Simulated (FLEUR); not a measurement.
# Collinear magnetic orders of 1 ML Fe on Cu(001), 2 substrate layers with FLEUR, part 2 of 3

A self-consistent run ends on one state, which hangs on the start. Several orders of 1 ML Fe on Cu(001), 2 substrate layers are started in FLEUR and their energies compared.

FLEUR MaX-R8.1; LDA (VWN); all-electron FLAPW film, Dirac cores, scalar-relativistic bands.

So far, largest spin moment in the muffin-tin sphere (μB): step 2 (run 1 (ferro +)) 2.79.

**3. Run 2 (antiferro q=(0,1/2,0) +-)**

Reversing part of the moments tests the sign of the couplings between them.

This order needs a doubled cell of 6 atoms. The mesh is halved along the doubled vector, so that both cells sample the same points. The k list default-1 (kpts.xml, not shown) is a Γ-centred 10×5×1 mesh.

Input file inp.xml:

```
<?xml version="1.0" encoding="UTF-8" standalone="no"?>
<fleurInput fleurInputVersion="0.39">
   <comment>
      FeCu2
   </comment>
   <calculationSetup>
      <cutoffs Kmax="3.6" Gmax="10.8" GmaxXC="10.8" numbands="0"/>
      <scfLoop itmax="120" minDistance="0.00002" maxIterBroyd="15" imix="Anderson" alpha="0.03" precondParam="0.0" spinf="2.0" sdNocoIR="T"/>
      <coreElectrons ctail="T" frcor="F" kcrel="0" coretail_lmax="0"/>
      <xcFunctional name="vwn" relativisticCorrections="F"/>
      <magnetism jspins="2"/>
      <soc l_soc="F" theta="0.0" phi="0.0" spav="F"/>
      <expertModes spex="0" secvar="F"/>
      <geometryOptimization l_f="F" forcealpha="1.0" forcemix="BFGS" epsdisp="0.00001" epsforce="0.00001"/>
      <ldaU l_linMix="F" mixParam="0.05" spinf="1.0"/>
   </calculationSetup>
   <cell>
      <bzIntegration valenceElectrons="76.0" mode="hist" fermiSmearingEnergy="0.00183747">
         <kPointListSelection listName="default-1"/>
         <xi:include xmlns:xi="http://www.w3.org/2001/XInclude" href="kpts.xml"> </xi:include>
      </bzIntegration>
      <xi:include xmlns:xi="http://www.w3.org/2001/XInclude" href="sym.xml"> </xi:include>
      <filmLattice scale="1.0" dVac="12.14" dTilda="14.64">
         <bravaisMatrixFilm>
            <row-1>    4.8305009121673983     0.0000000000000000</row-1>
            <row-2>    0.0000000000000000     9.6610018243347966</row-2>
         </bravaisMatrixFilm>
         <vacuumEnergyParameters vacuum="1" spinUp="-.25" spinDown="-.25"/>
         <vacuumEnergyParameters vacuum="2" spinUp="-.25" spinDown="-.25"/>
      </filmLattice>
   </cell>
   <atomSpecies>
      <species name="Copper (Cu)" element="Cu" atomicNumber="29">
         <mtSphere radius="2.28" gridPoints="753" logIncrement="0.016"/>
         <atomicCutoffs lmax="8" lnonsphr="6"/>
         <electronConfig flipSpins="F">
            <coreConfig>(1s1/2) (2s1/2) (2p1/2) (2p3/2) (3s1/2) (3p1/2) (3p3/2)</coreConfig>
            <valenceConfig>(4s1/2) (3d3/2) (3d5/2)</valenceConfig>
            <stateOccupation state="(4s1/2)" spinUp="0.500000" spinDown="0.500000"/>
         </electronConfig>
         <energyParameters s="4" p="4" d="3" f="4"/>
      </species>
      <species name="Iron (Fe) 2.801" element="Fe" atomicNumber="26">
         <mtSphere radius="2.28" gridPoints="753" logIncrement="0.016"/>
         <atomicCutoffs lmax="8" lnonsphr="6"/>
         <electronConfig flipSpins="F">
            <coreConfig>(1s1/2) (2s1/2) (2p1/2) (2p3/2)</coreConfig>
            <valenceConfig>(3s1/2) (3p1/2) (3p3/2) (4s1/2) (3d3/2) (3d5/2)</valenceConfig>
            <stateOccupation state="(3d3/2)" spinUp="1.4005" spinDown="0.9995"/>
            <stateOccupation state="(3d5/2)" spinUp="3.0" spinDown="0.6"/>
         </electronConfig>
         <energyParameters s="4" p="4" d="3" f="4"/>
         <lo type="SCLO" l="0" n="3" eDeriv="0"/>
         <lo type="SCLO" l="1" n="3" eDeriv="0"/>
      </species>
      <species name="Iron (Fe) -2.801" element="Fe" atomicNumber="26">
         <mtSphere radius="2.28" gridPoints="753" logIncrement="0.016"/>
         <atomicCutoffs lmax="8" lnonsphr="6"/>
         <electronConfig flipSpins="F">
            <coreConfig>(1s1/2) (2s1/2) (2p1/2) (2p3/2)</coreConfig>
            <valenceConfig>(3s1/2) (3p1/2) (3p3/2) (4s1/2) (3d3/2) (3d5/2)</valenceConfig>
            <stateOccupation state="(3d3/2)" spinUp="0.9995" spinDown="1.4005"/>
            <stateOccupation state="(3d5/2)" spinUp="0.6" spinDown="3.0"/>
         </electronConfig>
         <energyParameters s="4" p="4" d="3" f="4"/>
         <lo type="SCLO" l="0" n="3" eDeriv="0"/>
         <lo type="SCLO" l="1" n="3" eDeriv="0"/>
      </species>
   </atomSpecies>
   <atomGroups>
      <atomGroup species="Copper (Cu)">
         <filmPos label="                   1">.0000000000 .0000000000 -3.3914075774</filmPos>
         <force calculate="T" relaxXYZ="TTT"/>
      </atomGroup>
      <atomGroup species="Copper (Cu)">
         <filmPos label="                   2">.0000000000 1.000/2.000 -3.3914075774</filmPos>
         <force calculate="T" relaxXYZ="TTT"/>
      </atomGroup>
      <atomGroup species="Copper (Cu)">
         <filmPos label="                   3">1.000/2.000 1.000/4.000 .0242644641</filmPos>
         <filmPos label="                   4">1.000/2.000 -1.000/4.000 .0242644641</filmPos>
         <force calculate="T" relaxXYZ="TTT"/>
      </atomGroup>
      <atomGroup species="Iron (Fe) 2.801">
         <filmPos label="                   5">.0000000000 .0000000000 3.3914075774</filmPos>
         <force calculate="T" relaxXYZ="TTT"/>
      </atomGroup>
      <atomGroup species="Iron (Fe) -2.801">
         <filmPos label="                   6">.0000000000 1.000/2.000 3.3914075774</filmPos>
         <force calculate="T" relaxXYZ="TTT"/>
      </atomGroup>
   </atomGroups>
   <output dos="F" band="F" slice="F">
      <bandDOS minEnergy="-.5*Htr" maxEnergy="0.5*Htr" sigma="0.015" storeEVData="T"/>
      <plotting iplot="0" polar="F">
         <plot TwoD="T" vec1="  1.0  0.0  0.0" vec2="  0.0  1.0  0.0" vec3="  0.0  0.0  1.0" zero="  0.0  0.0 -0.5" file="plot"/>
      </plotting>
      <moessbauerParams electricFieldGradient="F" isomerShift="F" coreHyperfine="F" valenceHyperfine="F"/>
   </output>
</fleurInput>
```

Input file crystal.txt:

```
FeCu2
&input film=T cartesian=F /
2.55619100000  0.00000000000  0.00000000000
0.00000000000  5.11238200000  0.00000000000
0.00000000000  0.00000000000  1.00000000000
1.8897261246
1.0 1.0 1.0

6
29 0.00000000000  0.00000000000  -3.39140757737
29 0.00000000000  0.50000000000  -3.39140757737
29 0.50000000000  0.25000000000  0.02426446405
29 0.50000000000  0.75000000000  0.02426446405
26 0.00000000000  0.00000000000  3.39140757737 : 2.801
26 0.00000000000  0.50000000000  3.39140757737 : -2.801

&kpt div1=10 div2=5 div3=1 gamma=T /
```

Run with:

```bash
$ OMP_NUM_THREADS=1 inpgen -f crystal.txt > inpgen.log  # inp.xml is then edited as shown
$ OMP_NUM_THREADS=1 mpirun -n 4 fleur_MPI > fleur.log
```

Output:

```text
[banner, memory and clock lines left out]
Welcome to FLEUR        (www.flapw.de)
      MaX-Release 8.1          (www.max-centre.eu)

 ========== k-point set info ==========
 Selected k-point list: default-1
 k-point list type: mesh
 0 x 0 x 0
 Number of k points: 20

 ------------Calculation Setup---------------------------
 Number of PE/node        :            4
 Number of OMP-threads    :            1
 k-points in parallel     :            4
 pe's per k-point         :            1
 No of k-point loops      :            5
 Eigenvalue solver        :       lapack
 Number of basis functions:          590
 Approximate size of matrices (H+S) per k-point:         0.010 GB
 Iteration:     1   Distance:     118.44941489 me/bohr^3
 Iteration:     2   Distance:      47.62147963 me/bohr^3
 Iteration:     3   Distance:      26.86896971 me/bohr^3
 Iteration:     4   Distance:      22.91029433 me/bohr^3
 Iteration:     5   Distance:       8.65095549 me/bohr^3
 Iteration:     6   Distance:       7.83210319 me/bohr^3
 Iteration:     7   Distance:       5.81687528 me/bohr^3
 Iteration:     8   Distance:       5.47183246 me/bohr^3
 Iteration:     9   Distance:       2.51377170 me/bohr^3
 Iteration:    10   Distance:       2.56981775 me/bohr^3
[... 21 iterations left out ...]
 Iteration:    32   Distance:       0.00126559 me/bohr^3
 Iteration:    33   Distance:       0.00106403 me/bohr^3
 Iteration:    34   Distance:       0.00058194 me/bohr^3
 Iteration:    35   Distance:       0.00023101 me/bohr^3
 Iteration:    36   Distance:       0.00020721 me/bohr^3
 Iteration:    37   Distance:       0.00014231 me/bohr^3
 Iteration:    38   Distance:       0.00006085 me/bohr^3
 Iteration:    39   Distance:       0.00005286 me/bohr^3
 Iteration:    40   Distance:       0.00004399 me/bohr^3
 Iteration:    41   Distance:       0.00000932 me/bohr^3

 ********************************************************************
 Run finished successfully
 Stop message:
   all done
 ********************************************************************

--- out.xml (last complete iteration) ---
<iteration numberForCurrentRun="   41" overallNumber="   41">
         [... left out ...]
         <bandgap value="-0.0000000001" units="eV"/>
         <sumValenceSingleParticleEnergies value="-55.5176156122" units="Htr"/>
         <FermiEnergy value="-0.1786019045" units="Htr"/>
         <valenceDensity>
            <mtCharges spin="1">
               <mtCharge atomType="1" total="4.9635042" s="0.2246407" p="0.1243742" d="4.6069696" f="0.0057252"/>
               <mtCharge atomType="2" total="4.9727782" s="0.2186271" p="0.1274975" d="4.6190610" f="0.0057844"/>
               <mtCharge atomType="3" total="5.0409349" s="0.2385159" p="0.2049309" d="4.5846835" f="0.0098981"/>
               <mtCharge atomType="4" total="8.6479261" s="1.1918032" p="3.1335346" d="4.3132576" f="0.0072431"/>
               <mtCharge atomType="5" total="6.0055831" s="1.1662953" p="3.1014782" d="1.7287486" f="0.0068927"/>
            </mtCharges>
            <mtCharges spin="2">
               <mtCharge atomType="1" total="4.9727782" s="0.2186271" p="0.1274975" d="4.6190610" f="0.0057844"/>
               <mtCharge atomType="2" total="4.9635042" s="0.2246407" p="0.1243742" d="4.6069696" f="0.0057252"/>
               <mtCharge atomType="3" total="5.0409349" s="0.2385159" p="0.2049309" d="4.5846835" f="0.0098981"/>
               <mtCharge atomType="4" total="6.0055831" s="1.1662953" p="3.1014782" d="1.7287486" f="0.0068927"/>
               <mtCharge atomType="5" total="8.6479261" s="1.1918032" p="3.1335346" d="4.3132576" f="0.0072431"/>
            </mtCharges>
            <spinDependentCharge spin="1" total="38.0000002" interstitial="3.1256557" mtSpheres="34.6716615" vacuum1="0.1163080" vacuum2="0.0863750"/>
            <spinDependentCharge spin="2" total="38.0000002" interstitial="3.1256557" mtSpheres="34.6716615" vacuum1="0.1163080" vacuum2="0.0863750"/>
            <totalCharge value="76.0000004339"/>
         </valenceDensity>
         [... left out ...]
         <magneticMomentsInMTSpheres units="muBohr">
            <globalMagMoment atomType="1" vec="0.00000   0.00000  -0.00928"/>
            <localMagMoment atomType="1" vec="0.00000   0.00000  -0.00928"/>
            <globalMagMoment atomType="2" vec="0.00000   0.00000   0.00928"/>
            <localMagMoment atomType="2" vec="0.00000   0.00000   0.00928"/>
            <globalMagMoment atomType="3" vec="0.00000   0.00000   0.00000"/>
            <localMagMoment atomType="3" vec="0.00000   0.00000   0.00000"/>
            <globalMagMoment atomType="4" vec="0.00000   0.00000   2.64234"/>
            <localMagMoment atomType="4" vec="0.00000   0.00000   2.64234"/>
            <globalMagMoment atomType="5" vec="0.00000   0.00000  -2.64234"/>
            <localMagMoment atomType="5" vec="0.00000   0.00000  -2.64234"/>
         </magneticMomentsInMTSpheres>
         [... left out ...]
         <totalEnergy value="    -9150.9787532881" units="Htr">
            <sumOfEigenvalues value="    -5327.9304837927">
               <coreElectrons value="-5272.4128681805"/>
               <valenceElectrons value="-55.5176156122"/>
            </sumOfEigenvalues>
            <densityCoulombPotentialIntegral value="-14136.8486534994"/>
            <densityEffectivePotentialIntegral value="-14623.1705765374"/>
            <chargeDenXCDenIntegral value="-367.3323530215"/>
            <FockExchangeEnergyValence value="0.0000000000"/>
            <FockExchangeEnergyCore value="0.0000000000"/>
         [... left out ...]
            <tkbTimesEntropy value="0.0020569250"/>
            <freeEnergy value="-9150.9808102131"/>
            <extrapolationTo0K value="-9150.9797817506"/>
         </totalEnergy>
         <densityConvergence units="me/bohr^3">
            <chargeDensity spin="1" distance="0.0000059745"/>
            <chargeDensity spin="2" distance="0.0000059735"/>
            <overallChargeDensity distance="0.0000093209"/>
            <spinDensity distance="0.0000074750"/>
         </densityConvergence>
      </iteration>
```

It took 2.3 min on 4 MPI ranks of Arm Neoverse V2, shared host; peak memory 0.58 GiB.

Spin moment in the muffin-tin sphere by atom:

```
atom  spin moment in the muffin-tin sphere (μB)
 Cu1                                      -0.01
 Cu2                                       0.01
 Cu3                                       0.00
 Cu4                                       0.00
 Fe5                                       2.64
 Fe6                                      -2.64
```

Numbers from this step:

```yaml
free_energy: -249010.8734 eV
magnetization: 0 μB
final_state: antiferromagnetic
```

It lies 192 meV a seeded atom over the first start, and its largest moment is 2.64 μB against 2.79 μB.

**4. Run 3 (antiferro q=(1/2,1/2,0) +-)**

Reversing part of the moments tests the sign of the couplings between them.

The cell is doubled to 6 atoms to hold this order. The mesh is halved along the doubled vector, so that both cells sample the same points. The k list default-1 (kpts.xml, not shown) is a Γ-centred 5×10×1 mesh.

Edit inp.xml of step 3 so:

```diff
@@ -24,4 +24,4 @@
          <bravaisMatrixFilm>
-            <row-1>    4.8305009121673983     0.0000000000000000</row-1>
-            <row-2>    0.0000000000000000     9.6610018243347966</row-2>
+            <row-1>    9.6610018243347966     0.0000000000000000</row-1>
+            <row-2>    4.8305009121673983     4.8305009121673983</row-2>
          </bravaisMatrixFilm>
@@ -75,3 +75,3 @@
       <atomGroup species="Copper (Cu)">
-         <filmPos label="                   2">.0000000000 1.000/2.000 -3.3914075774</filmPos>
+         <filmPos label="                   2">1.000/2.000 .0000000000 -3.3914075774</filmPos>
          <force calculate="T" relaxXYZ="TTT"/>
@@ -79,4 +79,4 @@
       <atomGroup species="Copper (Cu)">
-         <filmPos label="                   3">1.000/2.000 1.000/4.000 .0242644641</filmPos>
-         <filmPos label="                   4">1.000/2.000 -1.000/4.000 .0242644641</filmPos>
+         <filmPos label="                   3">.0000000000 1.000/2.000 .0242644641</filmPos>
+         <filmPos label="                   4">1.000/2.000 1.000/2.000 .0242644641</filmPos>
          <force calculate="T" relaxXYZ="TTT"/>
@@ -88,3 +88,3 @@
       <atomGroup species="Iron (Fe) -2.801">
-         <filmPos label="                   6">.0000000000 1.000/2.000 3.3914075774</filmPos>
+         <filmPos label="                   6">1.000/2.000 .0000000000 3.3914075774</filmPos>
          <force calculate="T" relaxXYZ="TTT"/>
```

Input file crystal.txt:

```
FeCu2
&input film=T cartesian=F /
5.11238200000  0.00000000000  0.00000000000
2.55619100000  2.55619100000  0.00000000000
0.00000000000  0.00000000000  1.00000000000
1.8897261246
1.0 1.0 1.0

6
29 0.00000000000  0.00000000000  -3.39140757737
29 0.50000000000  0.00000000000  -3.39140757737
29 0.00000000000  0.50000000000  0.02426446405
29 0.50000000000  0.50000000000  0.02426446405
26 0.00000000000  0.00000000000  3.39140757737 : 2.801
26 0.50000000000  0.00000000000  3.39140757737 : -2.801

&kpt div1=5 div2=10 div3=1 gamma=T /
```

Output:

```text
[banner, memory and clock lines left out]
Welcome to FLEUR        (www.flapw.de)
      MaX-Release 8.1          (www.max-centre.eu)

 ========== k-point set info ==========
 Selected k-point list: default-1
 k-point list type: mesh
 0 x 0 x 0
 Number of k points: 20

 [... set-up left out ...]
 Iteration:     1   Distance:     118.38848718 me/bohr^3
 Iteration:     2   Distance:      47.78413694 me/bohr^3
 Iteration:     3   Distance:      27.49713645 me/bohr^3
 Iteration:     4   Distance:      23.56822615 me/bohr^3
 Iteration:     5   Distance:       9.01162549 me/bohr^3
[...]
<sumOfEigenvalues value="    -5328.9715188626">
               <coreElectrons value="-5272.9785989543"/>
               <valenceElectrons value="-55.9929199082"/>
            </sumOfEigenvalues>
         [... left out ...]
            <freeEnergy value="-9150.9693780246"/>
            <extrapolationTo0K value="-9150.9680236279"/>
         </totalEnergy>
         <densityConvergence units="me/bohr^3">
            <chargeDensity spin="1" distance="0.0000064987"/>
            <chargeDensity spin="2" distance="0.0000065279"/>
            <overallChargeDensity distance="0.0000093669"/>
            <spinDensity distance="0.0000090528"/>
         </densityConvergence>
      </iteration>
```

The job ended after 2.4 min (4 MPI ranks; peak memory 0.56 GiB).

Spin moment in the muffin-tin sphere by atom:

```
atom  spin moment in the muffin-tin sphere (μB)
 Cu1                                       0.02
 Cu2                                      -0.02
 Cu3                                       0.00
 Cu4                                       0.00
 Fe5                                       2.57
 Fe6                                      -2.57
```

This step gave:

- free energy: -249010.5623 eV
- program's band gap on this mesh (in a metal only a level spacing): 0 eV
- magnetization: 0 μB
- final state: antiferromagnetic

It lies 348 meV a seeded atom over the first start, and its largest moment is 2.57 μB against 2.79 μB.

(Continued in part 3 of 3.)

[Logs and program files are shortened in this print: banners, set-up blocks, solver, clock and traceback lines can be left out without a mark of their own.]

[Logs are printed without paths, hosts, clocks, repeated set-up lines and the standing remarks that a program may print on its own settings, such as how far it seeks lower states.]

[Hosts, paths, dates, database ids (printed as entryN), source tags and the programs' standing remarks are cut or masked in the printed files.]

[Where a cell is said to come from a database of computed structures, the database is the Materials Project.]
